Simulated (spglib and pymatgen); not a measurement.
**LiTiO₂: one structure**

```yaml
crystal:
  lattice:
    - [1.45822, 0.84190, 5.01179]
    - [-1.45822, 0.84190, 5.01179]
    - [0.00000, -1.68380, 5.01179]
  atoms:
    - { symbol: Li, position: [0.50000, 0.50000, 0.50000] }
    - { symbol: Ti, position: [0.00000, 0.00000, 0.00000] }
    - { symbol: O, position: [0.25401, 0.25401, 0.25401] }
    - { symbol: O, position: [0.74599, 0.74599, 0.74599] }
```

Compute the reciprocal basis b1, b2, b3 (a_i·b_j = 2π δ_ij).

rows in 1/Å:
```
 2.1544   1.2438   0.4179
-2.1544   1.2438   0.4179
 0.0000  -2.4877   0.4179
```

Zone volume 6.719 Å⁻³.

Reduce the Γ-centred 13×13×13 Monkhorst–Pack mesh by symmetry and time reversal: how many points are left?

231 of 2197.

Which high-symmetry points and path would a band plot use?

One answer among several that fit: the path of Hinuma et al. (seekpath, lattice type hR1): Γ–T, T–H_2, H_0–L, L–Γ, Γ–S_0, S_2–F, F–Γ.

| point | k1 | k2 | k3 |
|---|---|---|---|
| Γ | 0.0000 | 0.0000 | 0.0000 |
| T | 0.5000 | 0.5000 | 0.5000 |
| H_2 | 0.8145 | 0.1855 | 0.5000 |
| H_0 | 0.5000 | -0.1855 | 0.1855 |
| L | 0.5000 | 0.0000 | 0.0000 |
| S_0 | 0.3427 | -0.3427 | 0.0000 |
| S_2 | 0.6573 | 0.0000 | 0.3427 |
| F | 0.5000 | 0.0000 | 0.5000 |

Structure: Materials Project mp-25417, relaxed with DFT. (spglib and pymatgen; tolerance 0.01 Å.)
